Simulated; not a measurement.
The lowest singlet and triplet of C2H2 (SMILES [C]=C); geometries from B3LYP-D3(BJ)/def2-TZVP, each state relaxed from the structure named, with no frequency check.
Singlet at the triplet's geometry (charge 0, multiplicity 1):
```xyz
4

C      0.829    -0.009     0.000
C     -0.480     0.005     0.000
H     -1.036     0.945    -0.001
H     -1.057    -0.921     0.000
```

A positive gap puts the triplet lower; no zero-point energy. R- takes a restricted singlet. U- takes an unrestricted singlet (broken symmetry where lower, unprojected). The triplet is unrestricted in single-reference levels. Active spaces average the two states.

Cores are frozen in the correlated methods.

Programs: an electronic-structure code with Gaussian orbitals. Values without a source in brackets are computed.

```tsv
level	gap E(singlet) − E(triplet), vertical, at the triplet's geometry (kcal/mol)
R-SVWN5/def2-TZVPP	-46.68
U-SVWN5/def2-TZVPP	-46.68
R-PBE0/def2-TZVPP	-41.26
R-wB97X-V/def2-TZVPP	-49.85
U-MP2/cc-pVQZ (spin-contaminated)	?
U-CCSD/cc-pVDZ (spin-contaminated)	-42.05
R-CCSDT/cc-pVDZ	-42.82
FIC-MRCISD+Q on SA-CASSCF(4,4)/cc-pVTZ	-45.87
FIC-MRCISD+Q on SA-CASSCF(4,4)/cc-pVQZ	-46.66
```

Problem. Complete the blanks.

Solution. 
- U-MP2/cc-pVQZ (spin-contaminated), gap E(singlet) − E(triplet), vertical, at the triplet's geometry (kcal/mol): -48.70

Doubts at one or more of the structures used: T1 above 0.05 (U-CCSD/cc-pVDZ (spin-contaminated), R-CCSDT/cc-pVDZ); a restricted determinant that unrestricted orbitals would lower (R-CCSDT/cc-pVDZ); a spin-contaminated determinant (R-CCSDT/cc-pVDZ).
